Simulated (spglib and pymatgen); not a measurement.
## YGaAu: a form to analyse

```xyz
6
Lattice="5.2258 -2.2285 0.0000 5.2258 2.2285 0.0000 -4.7432 0.0000 5.3110" Properties=species:S:1:pos:R:3 pbc="T T T"
Y      4.2047     0.0000     1.5775
Y      1.5036     0.0000     3.7335
Ga     4.5600     0.0000     4.7477
Ga     1.1484     0.0000     0.5633
Au    -1.5486     0.0000     3.8043
Au     7.2570     0.0000     1.5067
```

Question: Find the space group, the conventional cell and the occupied Wyckoff positions.

Answer: Monoclinic, point group 2/m, Pearson symbol mS12; the primitive cell holds 6 atoms. Sites, in one of the equivalent choices of origin:

Space group C2/m (No. 12); a = 10.4516 Å, b = 4.4571 Å, c = 7.1207 Å, α = γ = 90.00°, β = 131.77°

```
atom  site  symmetry       x       y       z
----  ----  --------  ------  ------  ------
Y       4i         m  0.0371  0.5000  0.2970
Ga      4i         m  0.1580  0.0000  0.1061
Au      4i         m  0.1769  0.0000  0.7163
```

The structure is the DFT-relaxed one (GGA, GGA+U or r2SCAN) of Materials Project entry mp-1215979. By spglib and pymatgen, symprec 0.01 Å.
